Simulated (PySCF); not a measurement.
Constitutional and geometric isomers with formula CH6O2Si. Gas-phase values, no solvent. One relaxed conformer stands for each flexible species; it need not be the lowest. Strings in code marks are SMILES.

The numbers are results of ωB97X-D3(BJ)/def2-TZVP // B3LYP-D3(BJ)/def2-TZVP in PySCF 2.14.0, not measurements. Delta-SCF ions had no search for a lower state. Excitations are Tamm–Dancoff values on a coarser integration grid. The basis has no diffuse functions, so Rydberg states are missing or too high.

```
species                                                       S1 oscillator strength  T1 excitation (TDA) (eV)  vertical ionisation energy (Delta-SCF) (eV)  HOMO (eV)
------------------------------------------------------------  ----------------------  ------------------------  -------------------------------------------  ---------
`C([SiH2]O)O`                                                                  0.003                      6.34                                        10.04      -9.99
`[SiH2](OC)O` (C–O–Si–O torsion -165°, O–Si–O–H torsion 55°)                   0.003                      7.54                                        10.71     -10.69
`OC([SiH3])O` (H–O–C–Si torsion 176°, Si–C–O–H torsion 58°)                    0.008                      7.07                                        10.36     -10.38
`OCO[SiH3]` (H–O–C–O torsion -66°, O–C–O–Si torsion -57°)                      0.004                      7.48                                        10.98     -10.98
`O[SiH](O)C` (O–Si–O–H torsion 118°, O–Si–O–H torsion -51°)                    0.011                      7.83                                        10.97     -10.90
```
